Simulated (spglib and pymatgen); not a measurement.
Space group P6₃/mmc (No. 194); a = 6.735 Å, b = 6.735 Å, c = 12.489 Å, α = 90.00°, β = 90.00°, γ = 120.00°

```
atom  site  symmetry       x       y       z
----  ----  --------  ------  ------  ------
Mn      2a      -3m.  0.0000  0.0000  0.0000
Nb      6h       mm2  0.5069  0.0138  0.2500
Nb      2b      -6m2  0.0000  0.0000  0.2500
S       4f       3m.  0.6667  0.3333  0.1214
S      12k       .m.  0.1680  0.3360  0.1256
```

Generate every atomic position in the conventional cell.

26 atoms, in fractional coordinates:

```json
[
 {"atom": "Mn", "x": "0.0000", "y": "0.0000", "z": "0.0000"},
 {"atom": "Mn", "x": "0.0000", "y": "0.0000", "z": "0.5000"},
 {"atom": "Nb", "x": "0.0138", "y": "0.5069", "z": "0.7500"},
 {"atom": "Nb", "x": "0.4931", "y": "0.5069", "z": "0.7500"},
 {"atom": "Nb", "x": "0.4931", "y": "0.9862", "z": "0.7500"},
 {"atom": "Nb", "x": "0.5069", "y": "0.0138", "z": "0.2500"},
 {"atom": "Nb", "x": "0.5069", "y": "0.4931", "z": "0.2500"},
 {"atom": "Nb", "x": "0.9862", "y": "0.4931", "z": "0.2500"},
 {"atom": "Nb", "x": "0.0000", "y": "0.0000", "z": "0.2500"},
 {"atom": "Nb", "x": "0.0000", "y": "0.0000", "z": "0.7500"},
 {"atom": "S", "x": "0.3333", "y": "0.6667", "z": "0.6214"},
 {"atom": "S", "x": "0.3333", "y": "0.6667", "z": "0.8786"},
 {"atom": "S", "x": "0.6667", "y": "0.3333", "z": "0.1214"},
 {"atom": "S", "x": "0.6667", "y": "0.3333", "z": "0.3786"},
 {"atom": "S", "x": "0.1680", "y": "0.3360", "z": "0.1256"},
 {"atom": "S", "x": "0.1680", "y": "0.3360", "z": "0.3744"},
 {"atom": "S", "x": "0.1680", "y": "0.8320", "z": "0.1256"},
 {"atom": "S", "x": "0.1680", "y": "0.8320", "z": "0.3744"},
 {"atom": "S", "x": "0.3360", "y": "0.1680", "z": "0.6256"},
 {"atom": "S", "x": "0.3360", "y": "0.1680", "z": "0.8744"},
 {"atom": "S", "x": "0.6640", "y": "0.8320", "z": "0.1256"},
 {"atom": "S", "x": "0.6640", "y": "0.8320", "z": "0.3744"},
 {"atom": "S", "x": "0.8320", "y": "0.1680", "z": "0.6256"},
 {"atom": "S", "x": "0.8320", "y": "0.1680", "z": "0.8744"},
 {"atom": "S", "x": "0.8320", "y": "0.6640", "z": "0.6256"},
 {"atom": "S", "x": "0.8320", "y": "0.6640", "z": "0.8744"}
]
```

Structure: Materials Project mp-3669, relaxed with DFT. Analysis: spglib and pymatgen, 0.01 Å.
